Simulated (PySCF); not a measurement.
Gas-phase reaction: 3 SiH₂(NH₂)₂ ⇌ Si(NH₂)₄ + 2 H₂SiNH + 4 H

Energies from PySCF, thermal terms from the rigid-rotor harmonic-oscillator model, ideal gas at 1 bar. † marks an energy on the PBE0/def2-TZVP geometry and frequencies; other levels use their own. CCSD(T) freezes the core. Open shells (unrestricted): H (multiplicity 2); the rest are closed-shell singlets. SiH₂(NH₂)₂, Si(NH₂)₄, H₂SiNH: computed as isolated molecules; such fragments, hydroxides, amides, oligomers or adducts are transient or little studied in the gas. CCSD(T) isn't extrapolated to the basis-set limit. Warning, large T1 diagnostic: H₂SiNH (CCSD(T)/def2-SVP†).

CCSD(T)/def2-SVP† gives ΔH°(298 K) = 1232 kJ.

### Question
What do PBE0/def2-SVP†, M06-2X/def2-TZVP†, PBE0/def2-TZVP give?

### Answer
PBE0/def2-SVP†: 1272 kJ; M06-2X/def2-TZVP†: 1285 kJ; PBE0/def2-TZVP: 1267 kJ. For scale, ΔH°(298 K) is 1232 kJ at this level, 1285 kJ at ωB97M-V/def2-TZVP†, and runs from 1127 to 1350 kJ over the 18 levels computed.
